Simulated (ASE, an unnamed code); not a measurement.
Nb, cell Nb54, first heated far above this temperature, then brought to it [in the CHGNet run: it was liquid; mean temperature 3021 K (target 2970 K); density 7.58 g/cm³, volume +13 % from the start crystal's], 2970 K. 6 frames were taken from MD with the machine-learned potential CHGNet 0.3.0 run with ASE and computed both with PBE run with the unnamed code and with the machine-learned potential CHGNet 0.3.0.

```json
{
 "plane_wave_cutoff": "420 eV",
 "k-points": "one point, (1/4, 1/4, 1/4)",
 "Fermi-Dirac width": "0.256 eV",
 "spin": "not polarised; no spin-orbit coupling"
}
```

The cell was prepared with CHGNet: melt: 800 steps of 2.0 fs, 4250 K, NVT (Langevin); cool: 300 steps of 2.0 fs, 4250 to 3162 K, NVT (Langevin); cool: 400 steps of 2.0 fs, 3162 to 2970 K, Langevin with a Berendsen-type barostat every 10 steps; settle: 800 steps of 2.0 fs, 2970 K, Langevin with a Berendsen-type barostat every 10 steps; hold: 300 steps, 2970 K, NVT (Langevin) at the mean cell. Atoms moved only 1.0 Å² (mean square) in the hot stage, so mixing may be incomplete. On the run's last frame a denser k-mesh moved the forces by 0.045 eV/Å rms, the static pressure by 0.08 GPa and the free energy by 2 meV/atom, which is about how far such values are converged.

Is the potential accurate for this state? Give its errors.


- rms force component in DFT = 1.15 eV/Å
- rms force difference, CHGNet less DFT = 0.385 eV/Å
- relative force difference = 33 %
- slope of CHGNet against DFT forces = 1.13
- rms difference of relative energies = 7.4 meV/atom
- spread of DFT energies over the frames = 15.2 meV/atom
- static pressure, CHGNet less DFT = -1.20 GPa
Forces are off by 33 % of their rms size. The potential was trained on another code's PBE and PBE+U relaxation paths of database crystals (MPtrj), so part of the difference is that of settings: a denser k-mesh moves the DFT forces of one frame by 0.045 eV/Å rms and its pressure by 0.08 GPa.
